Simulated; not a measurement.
Unnamed-code run on a (111) slab of BaF2 (cut from a parent of space group no. 225; 9 atoms in the cell): self-consistent single point.

Method: PBE (plane waves, PAW; the unnamed code).

```
CELL_PARAMETERS angstrom
      4.37091     0.00000     0.00000
      2.18546     3.78532     0.00000
      0.00000     0.00000    22.92211
ATOMIC_POSITIONS crystal
  Ba 0.00000 0.00000 0.34431
  Ba 0.33333 0.33333 0.50000
  Ba 0.66667 0.66667 0.65570
  F  0.66667 0.66667 0.30538
  F  0.33333 0.33333 0.38323
  F  0.00000 0.00000 0.46108
  F  0.66667 0.66667 0.53892
  F  0.33333 0.33333 0.61677
  F  0.00000 0.00000 0.69462
```

Reference input (self-consistent single point, DFT, PBE, plane waves, default PAW files): basis.ecutwfc = 30.9 Ry; kpoints.mp_grid.grid = 6 6 1; hamiltonian.xc = pbe; hamiltonian.pseudopotentials = {kind: paw} (the program's default PAW files); scf.occupations.method = fermi_dirac; scf.occupations.width = 0.0007 Ry. This run's input differs from it in these lines:

Input for the unnamed code:
```diff
@@ -17,3 +17,3 @@
 basis:
-  ecutwfc: 30.9 Ry
+  ecutwfc: 21.7 Ry
 kpoints:
```

The program printed (abridged):

```
SCF iter   1: F=—  HF=-22712.168329 eV  |F-HF|=—  |Δ(HF+E_count)|=         —  Δρ=1.77e-2  dr2=2.76e-1  ethr=1.77e-3  ⟨swp⟩=11.3  Hψ=1708  notcnv=0
all-band conjugate gradients solve this SCF's bands
preconditioner: auto → Resta (q_TF=auto, 2.068 Å⁻¹)
SCF iter   2: F=—  HF=-22712.116201 eV  |F-HF|=—  |Δ(HF+E_count)|=   5.21e-2  Δρ=6.05e-3  dr2=6.43e-2  ethr=3.83e-4  ⟨swp⟩=2.0  Hψ=637  notcnv=0  defer=28
   [... lines left out ...]
SCF iter   4: F=—  HF=-22712.116445 eV  |F-HF|=—  |Δ(HF+E_count)|=   2.86e-3  Δρ=1.03e-3  dr2=7.62e-4  ethr=1.00e-5  ⟨swp⟩=3.0  Hψ=618  notcnv=0  defer=28
SCF iter   5: F=—  HF=-22712.116744 eV  |F-HF|=—  |Δ(HF+E_count)|=   2.98e-4  Δρ=1.67e-4  dr2=2.21e-5  ethr=1.06e-6  ⟨swp⟩=2.6  Hψ=523  notcnv=0  defer=28
SCF iter   6: F=—  HF=-22712.116609 eV  |F-HF|=—  |Δ(HF+E_count)|=   1.35e-4  Δρ=2.44e-5  dr2=7.34e-7  ethr=3.07e-8  ⟨swp⟩=2.0  Hψ=539  notcnv=0  defer=28
SCF iter   7: F=-22712.116610 eV  HF=-22712.116610 eV  |F-HF|=2.75e-8  |Δ(HF+E_count)|=   9.15e-7  Δρ=4.03e-6  dr2=4.40e-8  ethr=1.39e-10  ⟨swp⟩=12.9  Hψ=1566  notcnv=0
SCF 1 converged in 7 iterations: F = -22712.116610 eV  dr2 = 4.40e-8
Free energy (F): -22712.116610 eV
Internal energy: -22712.116610 eV  (E = F + TS)
E sigma→0 (E₀):  -22712.116610 eV
Fermi energy:    0.749334 eV
--- Forces (eV/Å), atoms counted from 1 ---
  atom   1  Ba     0.00000000    -0.00000000    -0.28284376
  atom   2  Ba     0.00000000     0.00000000     0.00000000
  atom   3  Ba     0.00000000     0.00000000     0.28284376
  atom   4  F      0.00000000     0.00000000     0.12786213
  atom   5  F     -0.00000000    -0.00000000     0.08334392
  atom   6  F     -0.00000000     0.00000000    -0.08974750
  atom   7  F     -0.00000000    -0.00000000     0.08974750
  atom   8  F     -0.00000000     0.00000000    -0.08334392
  atom   9  F     -0.00000000    -0.00000000    -0.12786213
--- Stress (GPa, compression-positive) ---
       -0.202596       0.000000       0.000000
        0.000000      -0.202596      -0.000000
        0.000000      -0.000000       0.231882
  P = ⅓ Tr σ = -0.0578 GPa (-0.578 kbar)
  The stress holds the Pulay correction. Without it, at fixed plane waves, as pw.x and ABINIT print it: P = -12.0028 GPa
```

The run converged in 7 iterations. Against the reference run the free energy goes up by 505 meV/atom, the largest force hardly changes (0.287 to 0.283 eV/Å) and the gap on the mesh goes from 6.288 to 6.298 eV.

The starting cell has typed, rounded lattice constants, without a prior relaxation at this level. The slab is cut from that crystal, and its faces are unrelaxed. Its lattice was rescaled by up to half a per cent. Spin polarisation is off, though cut faces can carry moments; a gap of a slab can lie between surface states. The cutoff lies below the one recommended for these files.
